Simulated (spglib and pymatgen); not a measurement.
This cell was written in a non-standard basis with a shifted origin.

```cif
data_In4N2Sr8
_chemical_formula_sum 'In4 N2 Sr8'
_space_group_name_H-M_alt 'P 1'
_space_group_IT_number 1
_cell_length_a 15.77419
_cell_length_b 31.10847
_cell_length_c 15.77419
_cell_angle_alpha 21.583
_cell_angle_beta 19.159
_cell_angle_gamma 9.579
loop_
_space_group_symop_operation_xyz
  'x, y, z'
loop_
_atom_site_label
_atom_site_type_symbol
_atom_site_fract_x
_atom_site_fract_y
_atom_site_fract_z
_atom_site_occupancy
In1 In 0.61515 0.12716 0.83075 1
In2 In 0.79799 0.94432 0.64791 1
In3 In 0.04799 0.19432 0.39791 1
In4 In 0.86515 0.37716 0.58075 1
N1 N 0.45657 0.78574 0.98933 1
N2 N 0.20657 0.53574 0.23933 1
Sr1 Sr 0.70668 0.53563 0.73922 1
Sr2 Sr 0.37441 0.86790 0.07149 1
Sr3 Sr 0.20646 0.03585 0.23944 1
Sr4 Sr 0.45668 0.28563 0.98922 1
Sr5 Sr 0.53873 0.70358 0.90717 1
Sr6 Sr 0.12441 0.61790 0.32149 1
Sr7 Sr 0.28873 0.45358 0.15717 1
Sr8 Sr 0.95646 0.78585 0.48944 1
```

Problem. What is the symmetry of this crystal? Give space group, standard cell and sites.

Solution. Tetragonal, point group 4/mmm, Pearson symbol tI28; the primitive cell holds 14 atoms. Sites, in one of the equivalent choices of origin:

Space group I4₁/amd, origin choice 1 (No. 141); a = 5.250 Å, b = 5.250 Å, c = 30.662 Å, α = 90.00°, β = 90.00°, γ = 90.00°

| atom | site | symmetry | x | y | z |
|---|---|---|---|---|---|
| Sr | 8e | 2mm. | 0.0000 | 0.0000 | 0.0822 |
| Sr | 8e | 2mm. | 0.0000 | 0.0000 | 0.2501 |
| In | 8e | 2mm. | 0.0000 | 0.0000 | 0.4086 |
| N | 4a | -4m2 | 0.0000 | 0.0000 | 0.0000 |

Coordinates from mp-19915 of the Materials Project (computed, not measured). Analysis: spglib and pymatgen, 0.01 Å.
